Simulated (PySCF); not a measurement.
Gas-phase reaction: InCl3 + 2 H → InHCl2 + HCl

Method: PySCF energies (xtb for GFN2) plus ideal-gas RRHO corrections (1 bar). † marks an energy on the PBE0/def2-TZVP geometry and frequencies; other levels use their own. MP2 and CCSD(T) freeze the core. Open shells (unrestricted): H (multiplicity 2); the rest are closed-shell singlets. GFN2 has no spin-polarisation term. B3LYP is the form with VWN-RPA correlation. In: scalar-relativistic def2 core potential, no spin-orbit coupling. InHCl2: computed as isolated molecules; such fragments, hydroxides, amides, oligomers or adducts are transient or little studied in the gas. MP2 isn't extrapolated to the basis-set limit. CCSD(T) isn't extrapolated to the basis-set limit.

```csv
level,"ΔH°(298 K), kJ"
B3LYP/def2-TZVP†,-362
CCSD(T)/def2-TZVPP†,-355
GFN2-xTB,___
HF/def2-TZVP†,___
MP2/def2-TZVPP†,-326
```

Task: Some entries are withheld; supply them.

Result: 
- GFN2-xTB, ΔH°(298 K), kJ: -411
- HF/def2-TZVP†, ΔH°(298 K), kJ: -247
